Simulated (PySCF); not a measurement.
Gas-phase reaction: 3 GaBr + I2 = 2 GaI + GaBr3

Energies from PySCF, thermal terms from the rigid-rotor harmonic-oscillator model, ideal gas at 1 bar. † marks an energy on the PBE0/def2-TZVP geometry and frequencies; other levels use their own. MP2 and CCSD(T) freeze the core. All species are closed-shell singlets. B3LYP is the form with VWN-RPA correlation. I: scalar-relativistic def2 core potential, no spin-orbit coupling. Br, Ga: all electrons, no relativistic terms. MP2 isn't extrapolated to the basis-set limit; its ΔH°(298 K) is -285.5 kJ in def2-SVP and -277.7 kJ in def2-TZVPP. CCSD(T) isn't extrapolated to the basis-set limit; its ΔH°(298 K) is -257.8 kJ in def2-SVP and -250.8 kJ in def2-TZVPP. The harmonic model lacks anharmonicity and excited electronic states, which grow with temperature; levels with a mode under 35 cm⁻¹ are left out. Soft modes under 120 cm⁻¹ make the harmonic entropy rough for GaBr3.

```
level                ΔE electronic, kJ  ΔH°(298 K), kJ  ΔS°(298 K), J/K  ΔG°(600 K), kJ
-------------------  -----------------  --------------  ---------------  --------------
B3LYP/def2-TZVP†                  -192            -188             -136            -108
BLYP/def2-TZVP†                   -166            -163             -136             -82
CCSD(T)/def2-TZVPP†               -254            -251             -136            -170
M06-2X/def2-TZVP†                 -252            -249             -136            -168
MP2/def2-TZVPP†                   -281            -278             -136            -197
PBE0/def2-SVP†                    -249            -246             -136            -165
PBE0/def2-TZVP                    -232            -229             -136            -148
r2SCAN/def2-TZVP†                 -246            -243             -136            -163
LDA/def2-TZVP†                    -245            -242             -136            -161
ωB97X-V/def2-TZVP†                -239            -236             -136            -155
```
ΔH° is lowest at MP2/def2-TZVPP† and highest at BLYP/def2-TZVP†. No reference value is set beside these.
